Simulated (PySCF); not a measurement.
CCl₂F₂, SMILES C(Cl)(Cl)(F)F (connectivity only; charge and spin as stated), charge +1, multiplicity 2. Atoms are numbered in the order given.

```xyz
5

F      0.0000     1.0731    -1.2319
C      0.0000     0.0000    -0.5276
F      0.0000    -1.0731    -1.2319
Cl    -1.3162     0.0000     0.7453
Cl     1.3162     0.0000     0.7453
```
Charge +1, spin multiplicity 2.

Coordinates come from a B3LYP-D3(BJ)/def2-SVP optimisation. The spin state was assumed, not searched.

Computed with PBE0/def2-TZVP (PySCF).

The molecule is in vacuum.

```json
{
 "total_energy": "-1157.36282 hartree",
 "point_group": "C2v",
 "α spin, highest occupied and lowest empty level": "-16.76 and -8.03 eV",
 "β spin, highest occupied and lowest empty level": "-16.52 and -13.23 eV",
 "dipole_moment_about_the_centre_of_nuclear_charge": "1.48 D",
 "mean_static_polarisability": "43.7 bohr³ (6.48 Å³)",
 "polarisability_principal_values": "27.9, 35.8, 67.5 bohr³",
 "⟨S²⟩": "0.756 (pure state 0.75)"
}
```
